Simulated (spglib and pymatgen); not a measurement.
**K₂Zn₃SiAs₄ in C222**

Space group C222 (No. 21); a = 5.7828 Å, b = 14.5150 Å, c = 5.7765 Å, α = β = γ = 90.00°

```json
[
 {"atom": "K", "site": "4k", "symmetry": "..2", "x": "0.2500", "y": "0.2500", "z": "0.7515"},
 {"atom": "Zn", "site": "2c", "symmetry": "222", "x": "0.0000", "y": "0.5000", "z": "0.5000"},
 {"atom": "Zn", "site": "2b", "symmetry": "222", "x": "0.0000", "y": "0.5000", "z": "0.0000"},
 {"atom": "Zn", "site": "2d", "symmetry": "222", "x": "0.5000", "y": "0.5000", "z": "0.5000"},
 {"atom": "Si", "site": "2a", "symmetry": "222", "x": "0.0000", "y": "0.0000", "z": "0.0000"},
 {"atom": "As", "site": "8l", "symmetry": "1", "x": "0.2328", "y": "0.1056", "z": "0.2331"}
]
```

Task: Generate every atomic position in the conventional cell.

Result: 20 atoms, in fractional coordinates:

```json
[
 {"atom": "K", "x": "0.2500", "y": "0.2500", "z": "0.7515"},
 {"atom": "K", "x": "0.2500", "y": "0.7500", "z": "0.2485"},
 {"atom": "K", "x": "0.7500", "y": "0.2500", "z": "0.2485"},
 {"atom": "K", "x": "0.7500", "y": "0.7500", "z": "0.7515"},
 {"atom": "Zn", "x": "0.0000", "y": "0.5000", "z": "0.5000"},
 {"atom": "Zn", "x": "0.5000", "y": "0.0000", "z": "0.5000"},
 {"atom": "Zn", "x": "0.0000", "y": "0.5000", "z": "0.0000"},
 {"atom": "Zn", "x": "0.5000", "y": "0.0000", "z": "0.0000"},
 {"atom": "Zn", "x": "0.0000", "y": "0.0000", "z": "0.5000"},
 {"atom": "Zn", "x": "0.5000", "y": "0.5000", "z": "0.5000"},
 {"atom": "Si", "x": "0.0000", "y": "0.0000", "z": "0.0000"},
 {"atom": "Si", "x": "0.5000", "y": "0.5000", "z": "0.0000"},
 {"atom": "As", "x": "0.2328", "y": "0.1056", "z": "0.2331"},
 {"atom": "As", "x": "0.2328", "y": "0.8944", "z": "0.7669"},
 {"atom": "As", "x": "0.2672", "y": "0.3944", "z": "0.2331"},
 {"atom": "As", "x": "0.2672", "y": "0.6056", "z": "0.7669"},
 {"atom": "As", "x": "0.7328", "y": "0.3944", "z": "0.7669"},
 {"atom": "As", "x": "0.7328", "y": "0.6056", "z": "0.2331"},
 {"atom": "As", "x": "0.7672", "y": "0.1056", "z": "0.7669"},
 {"atom": "As", "x": "0.7672", "y": "0.8944", "z": "0.2331"}
]
```

Coordinates from mp-1223862 of the Materials Project (computed, not measured). Analysis: spglib and pymatgen, 0.01 Å.
